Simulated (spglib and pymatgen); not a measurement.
An unreduced description of a crystal follows.

```yaml
crystal:
  lattice:
    - [-5.38511, 4.37192, -11.73981]
    - [-3.57340, 8.31235, -11.10343]
    - [5.92229, -3.36098, 3.95083]
  atoms:
    - { symbol: Ag, position: [0.04718, 0.93632, 0.27958] }
    - { symbol: Ag, position: [0.71385, 0.93632, 0.27958] }
    - { symbol: Ag, position: [0.88051, 0.43632, 0.27958] }
    - { symbol: La, position: [0.46218, 0.43632, 0.86125] }
    - { symbol: La, position: [0.29884, 0.43632, 0.11624] }
    - { symbol: La, position: [0.88051, 0.43632, 0.86125] }
    - { symbol: Mg, position: [0.38051, 0.93632, 0.51360] }
    - { symbol: Mg, position: [0.61453, 0.93632, 0.51360] }
    - { symbol: Mg, position: [0.14649, 0.93632, 0.81154] }
```

Problem. What is the symmetry of this crystal? Give space group, standard cell and sites.

Solution. Hexagonal, point group -6m2, Pearson symbol hP9; the primitive cell holds 9 atoms. Sites, in one of the equivalent choices of origin:

Space group P-62m (No. 189); a = b = 7.873 Å, c = 4.383 Å, α = β = 90.00°, γ = 120.00°

```tsv
atom	site	symmetry	x	y	z
La	3g	m2m	0.4183	0.4183	0.5000
Mg	3f	m2m	0.0000	0.2340	0.0000
Ag	2c	-6..	0.3333	0.6667	0.0000
Ag	1b	-62m	0.0000	0.0000	0.5000
```

Coordinates from mp-1079843 of the Materials Project (computed, not measured). (spglib and pymatgen; tolerance 0.01 Å.)
